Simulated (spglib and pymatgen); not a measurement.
CsTaSe3: a form to analyse

```
CsTaSe3
1.0
    7.68438     0.00000     0.00000
   -3.84219     6.65487     0.00000
    0.00000     0.00000     6.18528
Cs Ta Se
2 2 6
Direct
  0.66667   0.33333   0.75225
  0.33333   0.66667   0.25225
  0.00000   0.00000   0.45510
  0.00000   0.00000   0.95510
  0.84275   0.68549   0.24934
  0.15725   0.84275   0.74934
  0.31451   0.15725   0.24934
  0.15725   0.31451   0.74934
  0.84275   0.15725   0.24934
  0.68549   0.84275   0.74934
```

**Question.** Compute the reciprocal basis b1, b2, b3 (a_i·b_j = 2π δ_ij).

**Answer.** rows in 1/Å:
```
0.8177  0.4721  0.0000
0.0000  0.9441  0.0000
0.0000  0.0000  1.0158
```

Zone volume 0.7842 Å⁻³.

**Question.** How many irreducible k-points remain of a Γ-centred 6×6×6 mesh, with time reversal?

**Answer.** 28 of 216.

**Question.** Give a standard band path and its points in this reciprocal basis.

**Answer.** Several could match; the one computed here: the path of Hinuma et al. (seekpath, lattice type hP2): Γ–M, M–K, K–Γ, Γ–A, A–L, L–H, H–A, L–M, H–K.

| point | k1 | k2 | k3 |
|---|---|---|---|
| Γ | 0.0000 | 0.0000 | 0.0000 |
| M | 0.5000 | 0.0000 | 0.0000 |
| K | 0.3333 | 0.3333 | 0.0000 |
| A | 0.0000 | 0.0000 | 0.5000 |
| L | 0.5000 | 0.0000 | 0.5000 |
| H | 0.3333 | 0.3333 | 0.5000 |

Coordinates from mp-1225880 of the Materials Project (computed, not measured). Analysis: spglib and pymatgen, 0.01 Å.
